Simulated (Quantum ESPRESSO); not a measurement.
```
Rb3ScF6
1.0
    0.00000     4.62434     4.62434
    4.62434     0.00000     4.62434
    4.62434     4.62434     0.00000
Rb Sc F
3 1 6
Direct
  0.75000   0.75000   0.75000
  0.25000   0.25000   0.25000
  0.50000   0.50000   0.50000
  0.00000   0.00000   0.00000
  0.78198   0.21802   0.21802
  0.21802   0.78198   0.78198
  0.21802   0.78198   0.21802
  0.78198   0.21802   0.78198
  0.21802   0.21802   0.78198
  0.78198   0.78198   0.21802
```
Geometry: a computed entry of the Materials Project; it was not checked against measured cells. It is Rb3ScF6 in Fm-3m; whether this form has been observed was not checked. Stability against distortions was not tested. The run has no spin polarisation.

A lattice sum over point charges, one formal value an element (Rb +1, Sc +3, F -1), with no Sternheimer factor, costs far less than a self-consistent run. Taken along the main axis of each site's self-consistent tensor, it gives:

```tsv
site	V along that axis, point charges (a.u.)
F (atoms 5, 6, 7, 8, 9, 10)	0.092
```

Problem. How do the values of the PAW reconstruction of the field gradient on a scalar-relativistic PBE ground state (a modified build of Quantum ESPRESSO, JTH datasets) compare?

Solution. 
```json
[
 {"site": "F", "Vzz, PAW (a.u.)": "0.102", "PAW over point charges": "1.1"}
]
```
  Cores are frozen. Against all-electron runs on small test molecules, this scheme's |Vzz| missed by −6 to +4 % (−29 % in KF) on F.
